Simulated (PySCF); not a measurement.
Gas-phase reaction: 2 AsH3 + 2 N = As2 + 2 NH3

Method: PySCF energies plus ideal-gas RRHO corrections (1 bar). † marks an energy on the PBE0/def2-TZVP geometry and frequencies; other levels use their own. MP2 freezes the core. 6-31G* has spherical d functions here. Open shells (unrestricted): N (multiplicity 4); the rest are closed-shell singlets. B3LYP is the form with VWN-RPA correlation. As: all electrons, no relativistic terms. MP2 isn't extrapolated to the basis-set limit; its ΔH°(298 K) is -890.9 kJ in def2-SVP and -981.6 kJ in def2-TZVPP. The harmonic model lacks anharmonicity and excited electronic states, which grow with temperature; levels with a mode under 35 cm⁻¹ are left out.

```tsv
level	ΔE electronic, kJ	ΔH°(298 K), kJ	ΔS°(298 K), J/K	ΔG°(1400 K), kJ
B3LYP/6-31G*	-961	-896	-127	-695
B3LYP/def2-TZVP†	-1020	-955	-127	-755
BLYP/def2-TZVP†	-1065	-1000	-127	-800
HF/6-31G*	-411	-341	-128	-141
M06-2X/def2-TZVP†	-1011	-945	-127	-745
MP2/def2-TZVPP†	-1047	-982	-127	-781
PBE0/def2-QZVP†	-1029	-964	-127	-764
PBE0/def2-TZVP	-1011	-946	-127	-746
r2SCAN/def2-TZVP†	-983	-918	-127	-718
LDA/def2-TZVP†	-1211	-1146	-127	-946
```
ΔH° is lowest at LDA/def2-TZVP† and highest at HF/6-31G*. No reference value is set beside these.
